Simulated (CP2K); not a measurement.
## CP2K run on CdHg3 (P1, 4 atoms in the cell): self-consistent single point

Computed with CP2K 2026.2 with PBEsol, GPW, DZVP-MOLOPT-SR-GTH basis, GTH-PBE potentials (GTH_POTENTIALS).

Input as run:

```
&GLOBAL
  PROJECT scf
  RUN_TYPE ENERGY_FORCE
  PRINT_LEVEL MEDIUM
&END GLOBAL
&FORCE_EVAL
  METHOD Quickstep
  STRESS_TENSOR ANALYTICAL
  &DFT
    BASIS_SET_FILE_NAME BASIS_MOLOPT
    POTENTIAL_FILE_NAME GTH_POTENTIALS
    &QS
      METHOD GPW
      EPS_DEFAULT 1E-10
    &END QS
    &MGRID
      CUTOFF 500
      REL_CUTOFF 50
      NGRIDS 5
    &END MGRID
    &SCF
      SCF_GUESS ATOMIC
      EPS_SCF 1E-6
      MAX_SCF 100
      ADDED_MOS 9
      &DIAGONALIZATION
        ALGORITHM STANDARD
      &END DIAGONALIZATION
      &MIXING
        METHOD BROYDEN_MIXING
        ALPHA 0.3
        NBUFFER 10
        BETA 1.5
      &END MIXING
      &SMEAR ON
        METHOD MARZARI_VANDERBILT
        SIGMA [eV] 0.2
      &END SMEAR
    &END SCF
    &KPOINTS
      SCHEME MONKHORST-PACK 5 5 7
    &END KPOINTS
    &XC
      &XC_FUNCTIONAL
        &PBE
          PARAMETRIZATION PBESOL
        &END PBE
      &END XC_FUNCTIONAL
    &END XC
    &PRINT
      &MO
        EIGENVALUES T
        OCCUPATION_NUMBERS T
        NDIGITS 8
        FILENAME mo
        &EACH
          QS_SCF 0
        &END EACH
        ADD_LAST NUMERIC
      &END MO
      &MULLIKEN ON
      &END MULLIKEN
    &END PRINT
  &END DFT
  &SUBSYS
    &CELL
      ABC 6.17598000 6.17597959 6.17597953
      ALPHA_BETA_GAMMA 139.07078234 139.07078374 59.26694289
      PERIODIC XYZ
    &END CELL
    &COORD
      SCALED
      Cd       0.00101200     0.00864800     0.00604200
      Hg       0.76274600     0.26083600     0.52308600
      Hg       0.23138400     0.73827800     0.47278900
      Hg       0.50485800     0.49223900    -0.00191700
    &END COORD
    &KIND Cd
      BASIS_SET DZVP-MOLOPT-SR-GTH
      POTENTIAL GTH-PBE-q12
    &END KIND
    &KIND Hg
      BASIS_SET DZVP-MOLOPT-SR-GTH
      POTENTIAL GTH-PBE-q12
    &END KIND
  &END SUBSYS
  &PRINT
    &FORCES ON
    &END FORCES
    &STRESS_TENSOR ON
    &END STRESS_TENSOR
  &END PRINT
&END FORCE_EVAL
```

The program printed (abridged):

```
 GLOBAL| Method name                                                        CP2K
 GLOBAL| Project name                                                        scf
 GLOBAL| Run type                                                   ENERGY_FORCE

 CELL| Volume [angstrom^3]:                                           100.118569
 CELL| Vector a [angstrom]:       6.176     0.000     0.000   |a| =     6.175980
 CELL| Vector b [angstrom]:       3.156     5.309     0.000   |b| =     6.175980
 CELL| Vector c [angstrom]:      -4.666    -2.654     3.054   |c| =     6.175980
 CELL| Angle (b,c), alpha [degree]:                                   139.070782
 CELL| Angle (a,c), beta  [degree]:                                   139.070784
 CELL| Angle (a,b), gamma [degree]:                                    59.266943
 CELL| Numerically orthorhombic:                                              NO
 CELL| Periodicity                                                           XYZ

 DFT| Spin restricted Kohn-Sham (RKS) calculation                            RKS
 DFT| Multiplicity                                                             1
 DFT| Number of spin states                                                    1
 DFT| Charge                                                                   0
 DFT| XC density smoothing                                                  NONE
 DFT| XC derivatives                                                          PW

 QS| Method:                                                                 GPW
 QS| Density plane wave grid type                        NON-SPHERICAL FULLSPACE
 QS| Number of grid levels:                                                    5
 QS| Density cutoff [a.u.]:                                                250.0
 QS| Multi grid cutoff [a.u.]: 1) grid level                               250.0
   [... lines left out ...]
 BRILLOUIN| Wavefunction type                                            COMPLEX
 BRILLOUIN| List of Kpoints [2 Pi/Bohr]                                       88
 BRILLOUIN| Number           Weight            X              Y              Z
 BRILLOUIN|     1           0.01143       -0.40000       -0.40000       -0.42857
 BRILLOUIN|     2           0.01143       -0.40000       -0.40000       -0.28571
 BRILLOUIN|     3           0.01143       -0.40000       -0.40000       -0.14286
   [... 85 lines left out ...]
 *******************************************************************************

 Extrapolation method: initial_guess

 Re-scaling the density matrix to get the right number of electrons
                  # Electrons              Trace(P)               Scaling factor
                           48                48.000                        1.000

 Number of electrons:                                                         48
 Number of occupied orbitals:                                                 24
 Number of molecular orbitals:                                                33

 Number of orbital functions:                                                100
 Number of independent orbital functions:                                    100
 SCF WAVEFUNCTION OPTIMIZATION

  Step     Update method      Time    Convergence         Total energy    Change
     1 NoMix/Diag. 0.30E+00      -     0.77835982      -169.4674121202 -1.69E+02
     2 Broy./Diag. 0.30E+00      -     0.03798763      -171.1359561918 -1.67E+00
     3 Broy./Diag. 0.30E+00      -     0.10125044      -170.0057376514  1.13E+00
     4 Broy./Diag. 0.30E+00      -     0.00690459      -169.1432406866  8.62E-01
     5 Broy./Diag. 0.30E+00      -     0.00278864      -169.1226281363  2.06E-02
     6 Broy./Diag. 0.30E+00      -     0.00109487      -169.1461825460 -2.36E-02
     7 Broy./Diag. 0.30E+00      -     0.00079078      -169.1533519707 -7.17E-03
   [... 3 lines left out ...]
    11 Broy./Diag. 0.30E+00      -     0.00002054      -169.1487069133 -3.68E-06
    12 Broy./Diag. 0.30E+00      -     0.00004049      -169.1488367080 -1.30E-04
    13 Broy./Diag. 0.30E+00      -     0.00000151      -169.1488905011 -5.38E-05
    14 Broy./Diag. 0.30E+00      -     0.00000520      -169.1488704712  2.00E-05
    15 Broy./Diag. 0.30E+00      -     0.00000067      -169.1488611374  9.33E-06
  *** SCF run converged in    15 steps ***

  Electronic density on regular grids:        -47.9999999970        0.0000000030
  Core density on regular grids:               47.9999999937       -0.0000000063
  Total charge density on r-space grids:       -0.0000000033
  Total charge density g-space grids:          -0.0000000033

  Overlap energy of the core charge distribution:               0.00000000036412
  Self energy of the core charge distribution:               -287.65570345860726
  Core Hamiltonian energy:                                     89.26092046749757
  Hartree energy:                                              53.34800709527315
  Exchange-correlation energy:                                -24.10212294570323
  Smearing free energy correction:                              0.00003770264536
  Fermi energy:                                                 0.23813605217438

  Total energy:                                              -169.14886113737870

                     Mulliken Population Analysis

 #  Atom  Element  Kind  Atomic population                           Net charge
       1     Cd       1         11.976197                              0.023803
       2     Hg       2         12.023110                             -0.023110
       3     Hg       2         12.021660                             -0.021660
       4     Hg       2         11.979033                              0.020967
 # Total charge                             48.000000                 -0.000000

 ENERGY| Total FORCE_EVAL ( QS ) energy [hartree]           -169.148863197585712

 FORCES| Atomic forces [hartree/bohr]
 FORCES|   Atom     x               y               z               |f|
 FORCES|      1  8.13931949E-04 -1.98698896E-03 -7.83367607E-04   2.28566733E-03
 FORCES|      2 -1.12607611E-04  1.27062757E-03 -7.23874395E-03   7.35027815E-03
 FORCES|      3  8.39071803E-04 -7.63344893E-04  7.17591558E-03   7.26501902E-03
 FORCES|      4 -1.53768059E-03  1.48119879E-03  8.46054772E-04   2.29656703E-03
 FORCES| Sum     2.71555178E-06  1.49250622E-06 -1.41201503E-07
 FORCES| Total atomic force                                       3.10189203E-06

 STRESS| Analytical stress tensor [bar]
 STRESS|                        x                   y                   z
 STRESS|      x       -2.01092396750E+04   2.21103823031E+03   5.01594511085E+03
 STRESS|      y        2.21103823031E+03  -2.49760585766E+04   3.91589795092E+03
 STRESS|      z        5.01594511085E+03   3.91589795092E+03  -1.43170303322E+04
 STRESS| 1/3 Trace                                            -1.98007761946E+04
```

The run converged in 15 iterations.

The starting cell comes from a database of computed structures (which also holds hypothetical and non-ambient phases and stackings), without a prior relaxation at this level. Its atoms were displaced at random from the sites of space group no. 139. Values carry the incompleteness of an atom-centred basis. The potentials were made for another functional than the one used.

Cost on one core of a shared machine: roughly 2 min.
